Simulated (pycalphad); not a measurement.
Source of the numbers: pycalphad with the COST 507 light-alloy database (1999); pressure 1 atm. No gas phase is included, though pure Mg would boil below 1500 K. The data set is of 1999 and partly superseded. The system is extrapolated from its subsystems; higher-order compounds may be missing. Amounts are mole fractions of atoms.

Give the equilibrium state of Mg-2.926Cr-11.25Cu-9.38Al (wt.%) at 1500 K.

liquid, fraction 0.981, with 0.22 Cr, 11.6 Cu, 9.2 Al wt.%; bcc, fraction 0.019, with 84.5 Cr, <0.01 Cu, 15.5 Al wt.%.

Give the equilibrium state of Mg-2.926Cr-11.25Cu-9.38Al (wt.%) at 725 K.

hcp, fraction 0.815, with <0.01 Cr, 0.01 Cu, 2.7 Al wt.%; LAVES_C36, fraction 0.146, with <0.01 Cr, 54.5 Cu, 24.2 Al wt.%; AL8CR5_L, fraction 0.039, with 54.6 Cr, no Cu, 45.4 Al wt.%.

Database names, with the compositions (at.%) that they take in these runs: AL8CR5_L: Al 62 Cr 38; LAVES_C36: Al 34 Mg 33 Cu 31-33. An entry "none" or "no" means that the model of the phase leaves that element out.
